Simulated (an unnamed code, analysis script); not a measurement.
## CrSiTe3 monolayer: bilinear and biquadratic exchange by hand

One moment of a CrSiTe3 monolayer, with its lattice images, was turned under a lock. Fix two constants from two angles, and predict a withheld one.

Program: the unnamed code. Level of theory: PBE with U = 3.5 eV on Cr d, PAW set soft_2. Results are calculated unless marked as measured.

## Step 1: Set-up

The cell holds 10 atoms: 2 Cr, 6 Te and 2 Si. Its edges and angles: a = 6.831 Å, b = 6.831 Å, c = 18.463 Å, α = 90.0°, β = 90.0°, γ = 120.0°. It derives from CrSiTe3. One layer cut from the bulk crystal, 15 Å of vacuum. Vacuum lies along c.

The parent crystal comes from the Materials Project, a database of computed structures, and the real compound may take another structure.

## Step 2: One of the runs

input.yaml

```yaml
crystal:
  lattice:
    - [6.830523, 0.0, 0.0]
    - [-3.415261, 5.915406, 0.0]
    - [0.0, 0.0, 18.463099]
  atoms:
    - { symbol: Cr, position: [0.0, 0.0, 0.4999859597], spin: 3.64, spin_axis: [0.0, 0.0, 1.0] }
    - { symbol: Te, position: [0.6666644233, 0.6916654567, 0.4025804072] }
    - { symbol: Te, position: [0.0250010335, 0.3333355767, 0.4025804072] }
    - { symbol: Te, position: [0.3083345433, 0.9749989665, 0.4025804072] }
    - { symbol: Te, position: [0.0249987901, 0.6916677002, 0.5974195928] }
    - { symbol: Te, position: [0.3083322998, 0.3333310899, 0.5974195928] }
    - { symbol: Te, position: [0.6666689101, 0.9750012099, 0.5974195928] }
    - { symbol: Cr, position: [0.3333333333, 0.6666666667, 0.5000140403], spin: 3.64, spin_axis: [0.0, 0.0, 1.0] }
    - { symbol: Si, position: [0.6666666667, 0.3333333333, 0.5620951111] }
    - { symbol: Si, position: [0.6666666667, 0.3333333333, 0.4379048889] }
kpoints:
  mp_grid: { grid: [2, 2, 1] }
hamiltonian:
  xc: pbe
  hubbard: { sites: [{ species: Cr, l: d, u_eff: 3.5 }] }
scf:
  occupations: { method: fermi_dirac, width: 0.02 }
  max_iter: 120
  convergence: { dr2_threshold: 1.0e-08 }
basis:
  ecutwfc: 420.0
magnetization:
  noncollinear: true
magnetic_configurations:
  lock: { kind: ray, floor_fraction: 0.5 }
  seed: rotate
  angular_fan:
    site: 7
    rotation_axis: [0, 1, 0]
    angles_deg: [0, 10, 20, 45, 90, 180]
checkpoint:
  read: start
```

Started as:

```
$ dft run input.yaml --threads 4 --pin off --max-ram 8192MiB --backend cpu --events-out ev --progress --plain --runs-dir out
```

Numbers of over 12 decimals in the logs are rounded to 6 here.

Output:

```text
[...]
fan7.20                  converged     -49905.1141762                    +0.340     2.54e-4       5.08e-4      0    0     1
  fan7.90                  converged     -49905.1106865                    +3.829     2.77e-4       5.54e-4      0    0     1
  fan7.180                 converged     -49905.1103941                    +4.121    2.69e-16      5.38e-16      0    0     3
  no lower state was looked for behind 7 of the runs: none is made under a magnetisation constraint held to the close
[key lines of the parts left out:]
SCF converged after 9 iterations
Magnetization: |M| = 6.0000 μB,  M = (+0.0000, +0.0000, +6.0000) μB
Free energy (F): -49905.114516 eV
Fermi energy:    0.280923 eV
```

Wall time 5.2 min (4 threads of Arm Neoverse V2, shared host); peak memory 4.5 GiB; 21 min of CPU time.

## Step 3: The energies

The batch turns atom 7 of the input (counted from 0, Cr) about y, from the ferromagnetic reference. Energies are those of the cell, corrected to the locked directions.

| angle θ (°) | E (meV) | turned moment (μB) |
| --- | --- | --- |
| 0 | 0.00 | 3.633 |
| 10 | 0.09 | 3.633 |
| 20 | 0.34 | 3.633 |
| 45 | ? | 3.633 |
| 90 | 3.83 | 3.633 |
| 180 | 4.12 | 3.635 |

Wanted: E at 45°.

## Step 4: Two constants

A bilinear term goes as cos θ and a biquadratic one as cos²θ, so E(θ) = A (1 − cos θ) + B sin²θ. At 180° the sine vanishes: A = E(180°)/2 = 4.12/2 = 2.060 meV. At 90°, E = A + B, so B = 3.83 − (2.060) = 1.770 meV.

| θ (°) | from A and B (meV) | computed (meV) |
| --- | --- | --- |
| 10 | 0.08 | 0.09 |
| 20 | 0.33 | 0.34 |

At 45°: 2.060 × 0.2929 + (1.770) × 0.5000 = 1.488 meV.

## Step 5: Summary of results

```yaml
a: 2.06 meV
b: 1.77 meV
predicted_at_45: 1.49 meV
computed_at_45: 1.51 meV
```

What this shows: The two constants predict 1.488 meV, and the batch gave 1.51 meV. |B| is 86 % of |A|, so a Heisenberg term alone is not enough. A > 0: the reference is the lower of the two collinear ends. With two magnetic atoms a cell and E = −Σ J e·e over ordered pairs, A = 2 s J_sum with s = +1 for the reference, so the couplings of one atom to all images of the other sum to 1.03 meV. Couplings of the turned atom to its own images don't enter, and spin–orbit coupling is switched off. One collinear start was made, and the real order can be another.

[Logs and program files are shortened in this print: banners, set-up blocks, solver, clock and traceback lines can be left out without a mark of their own.]

[Logs are printed without paths, hosts, clocks, repeated set-up lines and the standing remarks that a program may print on its own settings, such as how far it seeks lower states.]

[Hosts, paths, dates, database ids (printed as entryN), source tags and the programs' standing remarks are cut or masked in the printed files.]
